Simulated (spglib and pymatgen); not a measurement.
## SmSnPt: a form to analyse

```cif
data_Pt3Sm3Sn3
_chemical_formula_sum 'Sm3 Sn3 Pt3'
_space_group_name_H-M_alt 'P-62m'
_space_group_IT_number 189
_space_group_name_Hall 'P -6 -2'
_cell_length_a 7.55418
_cell_length_b 7.55418
_cell_length_c 4.08573
_cell_angle_alpha 90.000
_cell_angle_beta 90.000
_cell_angle_gamma 120.000
loop_
_atom_site_label
_atom_site_type_symbol
_atom_site_symmetry_multiplicity
_atom_site_Wyckoff_symbol
_atom_site_fract_x
_atom_site_fract_y
_atom_site_fract_z
_atom_site_occupancy
Sm1 Sm 3 f 0.00000 0.59200 0.00000 1
Sn1 Sn 3 g 0.74417 0.74417 0.50000 1
Pt1 Pt 2 d 0.33333 0.66667 0.50000 1
Pt2 Pt 1 a 0.00000 0.00000 0.00000 1
```

Which lines does a powder of this crystal give with Co Kα radiation (λ = 1.79026 Å)?

Simulated powder pattern, Co Kα, λ = 1.79026 Å (kinematic, ideal powder, no thermal factors, no anomalous dispersion; the 30 strongest lines at most, above 1 %, up to 2θ = 90°):

```
2θ (°)  d (Å)  I/Imax (%)         hkl
------  -----  ----------  ----------
25.31   4.086         1.1      (0001)
27.42   3.777          17  (1 1 -2 0)
29.94   3.465          12  (1 0 -1 1)
31.76   3.271         3.7  (2 0 -2 0)
37.66   2.774          76  (1 1 -2 1)
41.04   2.554         100  (2 0 -2 1)
42.45   2.473          31  (2 1 -3 0)
48.47   2.181          45  (3 0 -3 0)
50.07   2.115          40  (2 1 -3 1)
51.97   2.043          27      (0002)
55.46   1.924         1.4  (3 0 -3 1)
56.59   1.889         8.5  (2 2 -4 0)
59.12   1.814         7.7  (3 1 -4 0)
59.76   1.797         4.5  (1 1 -2 2)
62.21   1.733         1.2  (2 0 -2 2)
62.95   1.714         2.1  (2 2 -4 1)
65.34   1.658         9.4  (3 1 -4 1)
66.36   1.636         1.8  (4 0 -4 0)
69.27   1.575          15  (2 1 -3 2)
73.23   1.501         1.8  (3 2 -5 0)
73.80   1.491          27  (3 0 -3 2)
77.66   1.428          10  (4 1 -5 0)
78.90   1.409          33  (3 2 -5 1)
80.40   1.387         6.7  (2 2 -4 2)
82.57   1.357         6.2  (3 1 -4 2)
83.24   1.348         6.4  (4 1 -5 1)
86.33   1.308         2.8  (5 0 -5 0)
88.64   1.281         7.4  (1 1 -2 3)
89.03   1.277         1.7  (4 0 -4 2)
```

Coordinates from mp-21007 of the Materials Project (computed, not measured). Analysis: spglib and pymatgen, 0.01 Å.
